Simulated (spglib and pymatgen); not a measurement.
Space group P6₃/mmc (No. 194); a = 4.0363 Å, b = 4.0363 Å, c = 17.9319 Å, α = 90.00°, β = 90.00°, γ = 120.00°

| atom | site | symmetry | x | y | z |
|---|---|---|---|---|---|
| La | 4e | 3m. | 0.0000 | 0.0000 | 0.1035 |
| Co | 4f | 3m. | 0.6667 | 0.3333 | 0.0002 |
| I | 2c | -6m2 | 0.3333 | 0.6667 | 0.2500 |

Problem. Describe the stacking of atomic layers parallel to (100) and the surface mesh of an ideal cut.

Solution. Surface mesh 4.036 Å × 17.932 Å, angle 90.0°, area 72.38 Å². The stacking repeats (up to a lateral shift) every 3.496 Å. Layers (atoms within 0.1 Å grouped), per mesh:

```json
[
 {"layer": "1", "height (Å)": "0.00", "atoms": "La4", "gap to next (Å)": "1.17"},
 {"layer": "2", "height (Å)": "1.17", "atoms": "Co2 I", "gap to next (Å)": "1.17"},
 {"layer": "3", "height (Å)": "2.33", "atoms": "Co2 I", "gap to next (Å)": "1.17"}
]
```

Structure: Materials Project mp-1205615, relaxed with DFT. Analysis: spglib and pymatgen, 0.01 Å.
